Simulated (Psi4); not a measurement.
Br₄Ge (SMILES [Br][Ge]([Br])([Br])[Br]), singlet, at a GFN2-xTB geometry; B3LYP/STO-3G (Psi4).

Input for Psi4:
```
memory 2 GB

molecule {
0 1
Br    2.02535694   -0.86834349    0.82053862
Ge    0.00000000    0.00000000   -0.00000000
Br   -1.12672042   -1.66192741   -1.22387628
Br   -1.34295025    0.69271028    1.80166919
Br    0.44431373    1.83756062   -1.39833153
}

set {
  basis sto-3g
}

energy('b3lyp')
print_variables()
```

The log (banner, timings and long lists left out):

```
   => Loading Basis Set <=

    Name: STO-3G
    Role: ORBITAL
    Keyword: BASIS

         ---------------------------------------------------------
                                   SCF
               by Justin Turney, Rob Parrish, Andy Simmonett
                          and Daniel G. A. Smith
                              RKS Reference
         ---------------------------------------------------------

  ==> Geometry <==

    Molecular point group: c1
    Full point group: Td

    Geometry (in Angstrom), charge = 0, multiplicity = 1:

       Center              X                  Y                   Z               Mass
    ------------   -----------------  -----------------  -----------------  -----------------
         BR           2.025356940000    -0.868343490000     0.820538620000    78.918337600000
         GE          -0.000000000000     0.000000000000     0.000000000000    73.921177761000
         BR          -1.126720420000    -1.661927410000    -1.223876280000    78.918337600000
         BR          -1.342950250000     0.692710280000     1.801669190000    78.918337600000
         BR           0.444313730000     1.837560620000    -1.398331530000    78.918337600000

  Running in c1 symmetry.

  Rotational constants: A =      0.01449  B =      0.01449  C =      0.01449 [cm^-1]
  Rotational constants: A =    434.30468  B =    434.30468  C =    434.30468 [MHz]
  Nuclear repulsion = 2021.085975614302470

  Charge       = 0
  Multiplicity = 1
  Electrons    = 172
  Nalpha       = 86
  Nbeta        = 86

  ==> Algorithm <==

  SCF Algorithm Type is DF.
  DIIS enabled.
  MOM disabled.
  Fractional occupation disabled.
  Guess Type is SAD.
  Energy threshold   = 1.00e-06
  Density threshold  = 1.00e-06
  Integral threshold = 1.00e-12

  ==> Primary Basis <==

  Basis Set: STO-3G
    Blend: STO-3G
    Number of shells: 40
    Number of basis functions: 90
    Number of Cartesian functions: 95
    Spherical Harmonics?: true
    Max angular momentum: 2

  ==> DFT Potential <==

   => LibXC <=

    Version 7.1.2
    S. Lehtola, C. Steigemann, M. J. T. Oliveira, and M. A. L. Marques,  SoftwareX 7, 1–5 (2018) (10.1016/j.softx.2017.11.002)

   => Composite Functional: B3LYP <=

    B3LYP Hyb-GGA Exchange-Correlation Functional

    P. J. Stephens, F. J. Devlin, C. F. Chabalowski, and M. J. Frisch,  J. Phys. Chem. 98, 11623 (1994) (10.1021/j100096a001)

    Deriv               =              1
    GGA                 =           TRUE
    Meta                =          FALSE

    Exchange Hybrid     =           TRUE
    MP2 Hybrid          =          FALSE

   => Exchange Functionals <=

    0.0800   Slater exchange
    0.7200         Becke 88

   => Exact (HF) Exchange <=

    0.2000               HF

   => Correlation Functionals <=

    0.1900   Vosko, Wilk & Nusair (VWN5_RPA)
    0.8100   Lee, Yang & Parr

   => LibXC Density Thresholds  <==

    XC_HYB_GGA_XC_B3LYP:  1.00E-15

   => Molecular Quadrature <=

    Radial Scheme          =       TREUTLER
    Pruning Scheme         =           NONE
    Nuclear Scheme         =       TREUTLER

    Blocking Scheme        =         OCTREE
    BS radius alpha        =              1
    Pruning alpha          =              1
    Radial Points          =             75
    Spherical Points       =            302
    Total Points           =          98119
    Total Blocks           =            811
    Max Points             =            256
    Max Functions          =             55
    Weights Tolerance      =       1.00E-15

   => Loading Basis Set <=

    Name: (STO-3G AUX)
    Role: JKFIT
    Keyword: DF_BASIS_SCF

  ==> Integral Setup <==

  SCF_SUBTYPE=INCORE selected. In-core MEM_DF algorithm will be used.
  Using in-core AOs.

  ==> MemDFJK: Density-Fitted J/K Matrices <==

    J tasked:                   Yes
    K tasked:                   Yes
    wK tasked:                   No
    Algorithm:                 Core
    Schwarz Cutoff:           1E-12
    Mask sparsity (%):      38.5679
    Fitting Condition:        1E-10

   => Auxiliary Basis Set <=

  Basis Set: (STO-3G AUX)
    Blend: DEF2-UNIVERSAL-JKFIT
    Number of shells: 300
    Number of basis functions: 1330
    Number of Cartesian functions: 1855
    Spherical Harmonics?: true
    Max angular momentum: 5

  Minimum eigenvalue in the overlap matrix is 3.7384418096E-01.
  Reciprocal condition number of the overlap matrix is 2.1668121281E-01.
    Using symmetric orthogonalization.

  ==> Pre-Iterations <==

  SCF Guess: Superposition of Atomic Densities via on-the-fly atomic UHF (no occupation information).

   -------------------------
    Irrep   Nso     Nmo
   -------------------------
     A         90      90
   -------------------------
    Total      90      90
   -------------------------

  ==> Iterations <==

                           Total Energy        Delta E     RMS |[F,P]|

   @DF-RKS iter SAD: -12231.54516634419997   -1.22315e+04   0.00000e+00
   @DF-RKS iter   1: -12237.04803676914162   -5.50287e+00   5.85681e-03 ADIIS/DIIS
   @DF-RKS iter   2: -12237.07783187381938   -2.97951e-02   3.76127e-03 ADIIS/DIIS
   @DF-RKS iter   3: -12237.16555782761134   -8.77260e-02   1.27847e-03 ADIIS/DIIS
   @DF-RKS iter   4: -12237.17800720075320   -1.24494e-02   1.17506e-04 ADIIS/DIIS
   @DF-RKS iter   5: -12237.17811228842220   -1.05088e-04   6.76670e-06 DIIS
   @DF-RKS iter   6: -12237.17811266089484   -3.72473e-07   6.07684e-08 DIIS
  Energy and wave function converged.

  ==> Post-Iterations <==

   Electrons on quadrature grid:
      Ntotal   =  172.0000252994 ; deviation = 2.530e-05

    Orbital Energies [Eh]
    ---------------------

    Doubly Occupied:

       1A   -477.294052     2A   -477.294051     3A   -477.294051
       4A   -477.294050     5A   -394.183832     6A    -60.388693
       7A    -60.388514     8A    -60.388514     9A    -60.388513
      10A    -55.570674    11A    -55.570669    12A    -55.570669
      13A    -55.570668    14A    -55.566262    15A    -55.566261
      16A    -55.566261    17A    -55.566261    18A    -55.566261
      19A    -55.566260    20A    -55.566259    21A    -55.566259
      22A    -48.024813    23A    -43.673690    24A    -43.673690
      25A    -43.673689    26A     -7.962919    27A     -7.962734
      28A     -7.962734    29A     -7.962733    30A     -5.932194
      31A     -5.931667    32A     -5.931664    33A     -5.931662
      34A     -5.913320    35A     -5.913307    36A     -5.913298
      37A     -5.913271    38A     -5.913260    39A     -5.913248
      40A     -5.913111    41A     -5.913095    42A     -5.594816
      43A     -3.821035    44A     -3.821023    45A     -3.821021
      46A     -1.635148    47A     -1.634756    48A     -1.634749
      49A     -1.634743    50A     -1.630054    51A     -1.630009
      52A     -1.629971    53A     -1.629889    54A     -1.629862
      55A     -1.629825    56A     -1.629784    57A     -1.629782
      58A     -1.617245    59A     -1.617243    60A     -1.617242
      61A     -1.617240    62A     -1.617216    63A     -1.617215
      64A     -1.617215    65A     -1.617214    66A     -0.711092
      67A     -0.655571    68A     -0.655570    69A     -0.655570
      70A     -0.439429    71A     -0.322597    72A     -0.322597
      73A     -0.322595    74A     -0.273853    75A     -0.273833
      76A     -0.273827    77A     -0.270841    78A     -0.270802
      79A     -0.215556    80A     -0.215555    81A     -0.207852
      82A     -0.207849    83A     -0.207846    84A     -0.207569
      85A     -0.207567    86A     -0.207564

    Virtual:

      87A      0.009351    88A      0.120345    89A      0.120345
      90A      0.120346

    Final Occupation by Irrep:
              A
    DOCC [    86 ]
    NA   [    86 ]
    NB   [    86 ]

  @DF-RKS Final Energy: -12237.17811266089484

   => Energetics <=

    Nuclear Repulsion Energy =           2021.0859756143024697
    One-Electron Energy =              -21163.6999880574439885
    Two-Electron Energy =                7264.9139807404644671
    DFT Exchange-Correlation Energy =    -359.4780809582186407
    Empirical Dispersion Energy =           0.0000000000000000
    VV10 Nonlocal Energy =                  0.0000000000000000
    Total Energy =                     -12237.1781126608948398

Computation Completed

Properties will be evaluated at   0.000000,   0.000000,   0.000000 [a0]

Properties computed using the SCF density matrix

 Multipole Moments:

 ------------------------------------------------------------------------------------
     Multipole            Electronic (a.u.)      Nuclear  (a.u.)        Total (a.u.)
 ------------------------------------------------------------------------------------

 L = 1.  Multiply by 2.5417464519 to convert [e a0] to [Debye]
 Dipole X            :         -0.0000019            0.0000000           -0.0000019
 Dipole Y            :          0.0000060            0.0000000            0.0000060
 Dipole Z            :          0.0000013           -0.0000000            0.0000013
 Magnitude           :                                                    0.0000064

 ------------------------------------------------------------------------------------

  Variable Map:
  ----------------------------------------------------------------------------
  "CURRENT ENERGY"              =>  -12237.178112660895
  "CURRENT REFERENCE ENERGY"    =>  -12237.178112660895
  "DD SOLVATION ENERGY"         =>       0.000000000000
  "DFT FUNCTIONAL TOTAL ENERGY" =>  -12237.178112660895
  "DFT TOTAL ENERGY"            =>  -12237.178112660895
  "DFT VV10 ENERGY"             =>       0.000000000000
  "DFT XC ENERGY"               =>    -359.478080958219
  "GRID ELECTRONS ALPHA"        =>      86.000012649700
  "GRID ELECTRONS BETA"         =>      86.000012649700
  "GRID ELECTRONS TOTAL"        =>     172.000025299400
  "NUCLEAR REPULSION ENERGY"    =>    2021.085975614302
  "ONE-ELECTRON ENERGY"         =>  -21163.699988057444
  "PCM POLARIZATION ENERGY"     =>       0.000000000000
  "PE ENERGY"                   =>       0.000000000000
  "SCF ITERATION ENERGY"        =>  -12237.178112660895
  "SCF ITERATIONS"              =>       6.000000000000
  "SCF TOTAL ENERGY"            =>  -12237.178112660895
  "TWO-ELECTRON ENERGY"         =>    7264.913980740464
  "XC GRID RADIAL POINTS"       =>      75.000000000000
  "XC GRID SPHERICAL POINTS"    =>     302.000000000000
  "XC GRID TOTAL POINTS"        =>   98119.000000000000

  Array Variable Map:
  ----------------------------------------------------------------------------
  "CURRENT DIPOLE"              =>      -0.000001949693 ... 0.000001326508 1 by 3
  "SCF DIPOLE"                  =>      -0.000001949693 ... 0.000001326508 1 by 3
  "SCF TOTAL ENERGIES"          =>  -12231.545166344200 ... -12237.178112660895 1 by 7
```
